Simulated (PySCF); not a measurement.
Gas-phase reaction: AlHCl₂ + Al ⇌ AlH + AlCl₂

Method: PySCF energies (xtb for GFN2) plus ideal-gas RRHO corrections (1 bar). † marks an energy on the PBE0/def2-TZVP geometry and frequencies; other levels use their own. MP2 freezes the core. Open shells (unrestricted): Al (multiplicity 2), AlCl₂ (multiplicity 2); the rest are closed-shell singlets. GFN2 has no spin-polarisation term. Spin-orbit splitting is ignored; it lowers the true energy and changes the entropy of Al. AlHCl₂: computed as isolated molecules; such fragments, hydroxides, amides, oligomers or adducts are transient or little studied in the gas. MP2 isn't extrapolated to the basis-set limit.

HF/def2-TZVP† gives ΔH°(298 K) = 57 kJ.

Task: What do MP2/def2-TZVPP†, LDA/def2-TZVP†, GFN2-xTB give?

Result: MP2/def2-TZVPP†: 54 kJ; LDA/def2-TZVP†: 41 kJ; GFN2-xTB: -43 kJ. For scale, ΔH°(298 K) is 57 kJ at this level, 49 kJ at ωB97M-V/def2-TZVP†, and runs from -43 to 61 kJ over the 20 levels computed.
